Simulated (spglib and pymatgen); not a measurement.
Space group Pnma (No. 62); a = 10.6096 Å, b = 3.8588 Å, c = 10.4761 Å, α = β = γ = 90.00°

| atom | site | symmetry | x | y | z |
|---|---|---|---|---|---|
| Dy | 4c | .m. | 0.1920 | 0.7500 | 0.0042 |
| Dy | 4c | .m. | 0.4900 | 0.2500 | 0.1868 |
| S | 4c | .m. | 0.2273 | 0.2500 | 0.1954 |
| S | 4c | .m. | 0.1190 | 0.7500 | 0.4445 |
| S | 4c | .m. | 0.0460 | 0.2500 | 0.8732 |

Problem. Describe the stacking of atomic layers parallel to (011) and the surface mesh of an ideal cut.

Solution. Surface mesh 10.610 Å × 11.164 Å, angle 90.0°, area 118.45 Å². The stacking repeats (up to a lateral shift) every 3.621 Å. Layers (atoms within 0.1 Å grouped), per mesh:

```tsv
layer	height (Å)	atoms	formal charge	gap to next (Å)
1	0.00	S2	-4	0.26
2	0.26	S2	-4	0.19
3	0.44	Dy2	+6	0.71
4	1.15	Dy2 S2	+2	0.43
5	1.58	S2 Dy2	+2	0.71
6	2.28	Dy2	+6	0.19
7	2.47	S2	-4	0.26
8	2.73	S2	-4	0.89
```

With formal charges Dy +3, S -2: the layers are charged, but a repeat unit that starts at layer 1 has no dipole, Tasker type II (non-polar for that cut).

Coordinates from mp-1270 of the Materials Project (computed, not measured). Analysis: spglib and pymatgen, 0.01 Å.
